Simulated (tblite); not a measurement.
C$_{7}$H$_{15}$Te, charge +1, singlet, geometry from GFN2-xTB (a state made from the parent by changing its charge); tblite with GFN1-xTB.

Here is a job for tblite.
```
$ tblite run mol.xyz --method gfn1 --charge 1 --spin 0 --grad --json tblite.json --no-restart

# file mol.xyz
23

C      1.61775775     2.04763322    -0.00130895
C      1.76509846     0.59144349     0.13791622
C      3.13143547     0.07015454     0.31152454
Te     0.26328556    -0.77052176     0.07633651
C     -1.69718349     0.35094050    -0.18245205
C     -1.63320134     1.22684012    -1.41776320
C     -2.68121522    -0.79447600    -0.36754900
C     -1.99422934     1.13310199     1.08174803
H      0.67737352     2.41867883     0.39960791
H      1.63951672     2.30553970    -1.06512202
H      2.44980555     2.57348427     0.46520998
H      3.79642204     0.48974127    -0.44721595
H      3.53078659     0.40921877     1.27220879
H      3.18104701    -1.01799004     0.28037633
H     -1.33898655     0.65510504    -2.29657466
H     -0.95489552     2.06702374    -1.29500668
H     -2.62698673     1.63184551    -1.60593413
H     -2.68701596    -1.46035209     0.49632319
H     -3.68616737    -0.39040142    -0.48094845
H     -2.45266194    -1.37563467    -1.26138106
H     -2.97675157     1.59352183     0.98409765
H     -2.01787836     0.48292223     1.95468922
H     -1.27523044     1.93060152     1.25747789
```

It wrote (shortened):

```
xTB calculator
 | screened Coulomb repulsion
 | Coulomb electrostatics
 |  * isotropic Klopman-Ohno-Mataga-Nishimoto electrostatics
 |  * onsite third-order electrostatics
 | DFT-D3(BJ) dispersion correction

halogen bonding energy    0.0000000000000E+00 Eh
repulsion energy          3.4169238638533E-01 Eh
dispersion energy        -1.1442638932289E-02 Eh
number of electrons       4.8000000000000E+01 e
integral cutoff           2.5289693214950E+01 bohr

------------------------------------------------------------
  cycle        total energy    energy error   density error
------------------------------------------------------------
      1     -26.09143713083  -2.6421687E+01   5.6496035E-01
      2     -26.09956451693  -8.1273861E-03   3.2784832E-01
      3     -25.48197307438   6.1759144E-01   3.9580052E-01
      4     -26.17356790954  -6.9159484E-01   7.1766377E-02
      5     -26.20142358654  -2.7855677E-02   2.1255453E-02
      6     -26.20341806049  -1.9944739E-03   4.2045296E-03
      7     -26.20344501444  -2.6953947E-05   2.0157154E-03
      8     -26.20346049959  -1.5485153E-05   3.9375843E-04
      9     -26.20346150346  -1.0038730E-06   2.8523941E-05
     10     -26.20346150505  -1.5847057E-09   9.2561301E-06
------------------------------------------------------------

electronic energy        -2.6533711252499E+01 Eh
total energy             -2.6203461505046E+01 Eh

Post processing:
 | Mayer-Wiberg bond orders

[Info] Tight-binding results written to 'tblite.txt'
[Info] JSON dump of results written to 'tblite.json'
```
